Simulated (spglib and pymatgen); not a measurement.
**Hf5Si3 in P6₃/mcm**

```cif
data_Hf10Si6
_chemical_formula_sum 'Hf10 Si6'
_space_group_name_H-M_alt 'P63/mcm'
_space_group_IT_number 193
_space_group_name_Hall '-P 6c 2'
_cell_length_a 7.85042
_cell_length_b 7.85042
_cell_length_c 5.47632
_cell_angle_alpha 90.000
_cell_angle_beta 90.000
_cell_angle_gamma 120.000
loop_
_atom_site_label
_atom_site_type_symbol
_atom_site_symmetry_multiplicity
_atom_site_Wyckoff_symbol
_atom_site_fract_x
_atom_site_fract_y
_atom_site_fract_z
_atom_site_occupancy
Hf1 Hf 6 g 0.25303 0.25303 0.75000 1
Hf2 Hf 4 d 0.33333 0.66667 0.00000 1
Si1 Si 6 g 0.39070 0.39070 0.25000 1
```

**Question.** Do the factor-group analysis of the Γ-point phonons.

**Answer.** Point group 6/mmm, 16 atoms in the primitive cell, 48 modes. Γ = 2A1g + 3A2g + B1g + 2B2g + 3E1g + 5E2g + 3A2u + 3B1u + 2B2u + 5E1u + 3E2u. Acoustic: A2u + E1u. IR active: 2A2u + 4E1u. Raman active: 2A1g + 3E1g + 5E2g. Silent: 3A2g + B1g + 2B2g + 3B1u + 2B2u + 3E2u. (Labels as in phonopy's character tables, standard setting.)

Structure: Materials Project mp-15965, relaxed with DFT. Worked out with spglib and pymatgen to 0.01 Å.
